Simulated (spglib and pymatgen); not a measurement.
# K4Ta2S11 in P-1

```cif
data_K8S22Ta4
_chemical_formula_sum 'K8 Ta4 S22'
_space_group_name_H-M_alt 'P-1'
_space_group_IT_number 2
_space_group_name_Hall '-P 1'
_cell_length_a 7.47502
_cell_length_b 11.54741
_cell_length_c 11.77486
_cell_angle_alpha 68.688
_cell_angle_beta 86.308
_cell_angle_gamma 85.157
loop_
_atom_site_label
_atom_site_type_symbol
_atom_site_symmetry_multiplicity
_atom_site_Wyckoff_symbol
_atom_site_fract_x
_atom_site_fract_y
_atom_site_fract_z
_atom_site_occupancy
K1 K 2 i 0.76500 0.34660 0.05670 1
K2 K 2 i 0.26470 0.63300 0.49230 1
K3 K 2 i 0.46620 0.19180 0.83570 1
K4 K 2 i 0.21250 0.03680 0.61180 1
Ta1 Ta 2 i 0.26550 0.35640 0.33860 1
Ta2 Ta 2 i 0.35350 0.13320 0.20080 1
S1 S 2 i 0.16420 0.96760 0.20230 1
S2 S 2 i 0.61140 0.08330 0.11340 1
S3 S 2 i 0.23540 0.33970 0.53570 1
S4 S 2 i 0.06090 0.19650 0.33570 1
S5 S 2 i 0.34120 0.36420 0.09530 1
S6 S 2 i 0.70930 0.06560 0.63470 1
S7 S 2 i 0.04120 0.61980 0.73020 1
S8 S 2 i 0.26100 0.58860 0.23780 1
S9 S 2 i 0.49530 0.18390 0.36280 1
S10 S 2 i 0.18320 0.26860 0.02500 1
S11 S 2 i 0.51280 0.49200 0.25310 1
```

Question: How many optical modes are there at Γ, of which symmetry, and which show in IR and Raman spectra?

Answer: Point group -1, 34 atoms in the primitive cell, 102 modes. Γ = 51Ag + 51Au. Acoustic: 3Au. IR active: 48Au. Raman active: 51Ag. Silent: none. (Labels as in phonopy's character tables, standard setting.)

Structure: Materials Project mp-18664, relaxed with DFT. (spglib and pymatgen; tolerance 0.01 Å.)
